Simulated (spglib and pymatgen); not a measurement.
**TiAl3 in I4/mmm**

Space group I4/mmm (No. 139); a = b = 3.822 Å, c = 8.561 Å, α = β = γ = 90.00°

```json
[
 {"atom": "Ti", "site": "2a", "symmetry": "4/mmm", "x": "0.0000", "y": "0.0000", "z": "0.0000"},
 {"atom": "Al", "site": "2b", "symmetry": "4/mmm", "x": "0.0000", "y": "0.0000", "z": "0.5000"},
 {"atom": "Al", "site": "4d", "symmetry": "-4m2", "x": "0.0000", "y": "0.5000", "z": "0.2500"}
]
```

In a 2×2×2 supercell of the conventional cell, repeated periodically, the Al atom at (0.0000, 0.0000, 0.5000) of the first cell is replaced by Sc; no atom relaxes.

Question: Which space group has the crystal after this change?

Answer: Tetragonal, point group 4/mmm (order 16, from 16), Pearson symbol tP64. Sites in one of the equivalent settings:

Space group P4/mmm (No. 123); a = b = 7.6444 Å, c = 17.1227 Å, α = β = γ = 90.00°

| atom | site | symmetry | x | y | z |
|---|---|---|---|---|---|
| Ti | 2g | 4mm | 0.0000 | 0.0000 | 0.2500 |
| Ti | 4i | 2mm. | 0.0000 | 0.5000 | 0.2500 |
| Ti | 2h | 4mm | 0.5000 | 0.5000 | 0.2500 |
| Al | 8r | ..m | 0.2500 | 0.2500 | 0.2500 |
| Al | 8s | .m. | 0.0000 | 0.2500 | 0.1250 |
| Al | 8s | .m. | 0.0000 | 0.2500 | 0.3750 |
| Al | 8t | .m. | 0.2500 | 0.5000 | 0.1250 |
| Al | 8t | .m. | 0.2500 | 0.5000 | 0.3750 |
| Ti | 4j | m.2m | 0.2500 | 0.2500 | 0.0000 |
| Ti | 4k | m.2m | 0.2500 | 0.2500 | 0.5000 |
| Sc | 1a | 4/mmm | 0.0000 | 0.0000 | 0.0000 |
| Al | 1b | 4/mmm | 0.0000 | 0.0000 | 0.5000 |
| Al | 2f | mmm. | 0.0000 | 0.5000 | 0.0000 |
| Al | 2e | mmm. | 0.0000 | 0.5000 | 0.5000 |
| Al | 1c | 4/mmm | 0.5000 | 0.5000 | 0.0000 |
| Al | 1d | 4/mmm | 0.5000 | 0.5000 | 0.5000 |

Structure: Materials Project mp-542915, relaxed with DFT. Worked out with spglib and pymatgen to 0.01 Å.
